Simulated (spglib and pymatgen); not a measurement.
```cif
data_H20Ni2Sn4Zr12
_chemical_formula_sum 'Zr12 Ni2 Sn4 H20'
_space_group_name_H-M_alt 'P-62c'
_space_group_IT_number 190
_space_group_name_Hall 'P -6c -2c'
_cell_length_a 8.16475
_cell_length_b 8.16475
_cell_length_c 7.36735
_cell_angle_alpha 90.000
_cell_angle_beta 90.000
_cell_angle_gamma 120.000
loop_
_atom_site_label
_atom_site_type_symbol
_atom_site_symmetry_multiplicity
_atom_site_Wyckoff_symbol
_atom_site_fract_x
_atom_site_fract_y
_atom_site_fract_z
_atom_site_occupancy
Zr1 Zr 6 h 0.41560 0.04750 0.25000 1
Zr2 Zr 6 g 0.25860 0.25860 0.00000 1
Ni1 Ni 2 b 0.00000 0.00000 0.25000 1
Sn1 Sn 4 f 0.33333 0.66667 0.04040 1
H1 H 2 a 0.00000 0.00000 0.00000 1
H2 H 6 g 0.00000 0.27330 0.00000 1
H3 H 6 h 0.40150 0.29710 0.25000 1
H4 H 6 h 0.12160 0.23930 0.25000 1
```

Describe the stacking of atomic layers parallel to (001) and the surface mesh of an ideal cut.

Surface mesh 8.165 Å × 8.165 Å, angle 120.0°, area 57.73 Å². The stacking repeats (up to a lateral shift) every 7.367 Å. Layers (atoms within 0.1 Å grouped), per mesh:

```tsv
layer	height (Å)	atoms	gap to next (Å)
1	0.00	Sn	0.30
2	0.30	H4 Zr3	0.30
3	0.60	Sn	1.54
4	2.14	H6 Ni Zr3	1.54
5	3.68	Sn	0.30
6	3.98	H4 Zr3	0.30
7	4.28	Sn	1.54
8	5.82	H6 Ni Zr3	1.54
```

Structure: Materials Project mp-24672, relaxed with DFT. By spglib and pymatgen, symprec 0.01 Å.
